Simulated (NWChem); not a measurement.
System meant: CH6BO2P; SMILES OB(OC)P

Here is an NWChem input.

```
start job
memory heap 200 mb stack 900 mb global 1100 mb
geometry units angstroms noautosym nocenter noautoz
  B      0.631372     0.008999     0.043954
  O      1.958077    -0.272232     0.119739
  H      2.156330    -1.209606     0.061836
  O      0.304004     1.320307     0.091866
  C     -1.005013     1.811584     0.052957
  H     -1.713329     1.163549     0.599730
  H     -1.020279     2.806494     0.521291
  H     -1.360428     1.917537    -0.986393
  P     -0.753799    -1.379373     0.001891
  H      0.045795    -2.390048    -0.612289
  H     -1.353736    -0.953256    -1.220675
end
basis spherical
  B library def2-svp
  O library def2-svp
  H library def2-svp
  C library def2-svp
  P library def2-svp
end
dft
  xc m06-2x
  iterations 150
end
property
  shielding
end
task dft property
```

End of the output:

```
 Vector   27  Occ=0.000000D+00  E= 8.199762D-02
              MO Center=  4.2D-01, -2.5D-01, -6.4D-01, r^2= 4.9D+00
   Bfn.  Coefficient  Atom+Function         Bfn.  Coefficient  Atom+Function
  ----- ------------  ---------------      ----- ------------  ---------------
     3      0.780669   1 B  s                73      0.643344   8 H  s
    80     -0.640209   9 P  s                50     -0.581598   5 C  s
     9     -0.525278   1 B  pz              101      0.521356  11 H  s
    30      0.516499   3 H  s                89      0.498601   9 P  pz
    17     -0.452754   2 O  s                 6      0.340243   1 B  pz

 center of mass
 --------------
 x =   0.09145868 y =  -0.05703500 z =   0.05982683

 moments of inertia (a.u.)
 ------------------
         543.812091231516           1.835655113137         -18.679835518923
           1.835655113137         403.289745292097         -19.373206938770
         -18.679835518923         -19.373206938770         919.765671407838

     Multipole analysis of the density
     ---------------------------------

     L   x y z        total         alpha         beta         nuclear
     -   - - -        -----         -----         ----         -------
     0   0 0 0     -0.000000    -24.000000    -24.000000     48.000000

     1   1 0 0     -0.344489     -0.806057     -0.806057      1.267624
     1   0 1 0     -0.297682     -0.095148     -0.095148     -0.107386
     1   0 0 1     -0.304338     -0.740079     -0.740079      1.175820

     2   2 0 0    -29.102592   -122.219265   -122.219265    215.335938
     2   1 1 0     -6.124649      6.303400      6.303400    -18.731448
     2   1 0 1      0.617403     -5.828917     -5.828917     12.275238
     2   0 2 0    -26.472632   -162.795016   -162.795016    299.117401
     2   0 1 1      0.769102     -6.881874     -6.881874     14.532851
     2   0 0 2    -28.321454    -20.734904    -20.734904     13.148355

          -----------------------------------------
          Chemical Shielding Tensors (GIAO, in ppm)
          -----------------------------------------

 ------------------------------------------------------------------------
  xm06: d2 not coded                    0
 ------------------------------------------------------------------------
 ------------------------------------------------------------------------
  current input line :
    30: task dft property
 ------------------------------------------------------------------------
 ------------------------------------------------------------------------
 This error has not yet been assigned to a category
 ------------------------------------------------------------------------
 For more information see the NWChem manual at https://nwchemgit.github.io

0: xm06: d2 not coded:Received an Error in Communication
```

Task: Find the fault in this run and fix the input.

Result: The run crashed. Cause: this functional's second derivatives, which shieldings need, aren't coded here; the fix takes a hybrid GGA instead. This input runs:
```
start job
memory heap 200 mb stack 900 mb global 1100 mb
geometry units angstroms noautosym nocenter noautoz
  B      0.631372     0.008999     0.043954
  O      1.958077    -0.272232     0.119739
  H      2.156330    -1.209606     0.061836
  O      0.304004     1.320307     0.091866
  C     -1.005013     1.811584     0.052957
  H     -1.713329     1.163549     0.599730
  H     -1.020279     2.806494     0.521291
  H     -1.360428     1.917537    -0.986393
  P     -0.753799    -1.379373     0.001891
  H      0.045795    -2.390048    -0.612289
  H     -1.353736    -0.953256    -1.220675
end
basis spherical
  * library def2-svp
end
dft
  xc pbe0
  iterations 150
end
property
  shielding
end
task dft property
```
It converges to -557.81384 Ha (PBE0/def2-SVP, GIAO).
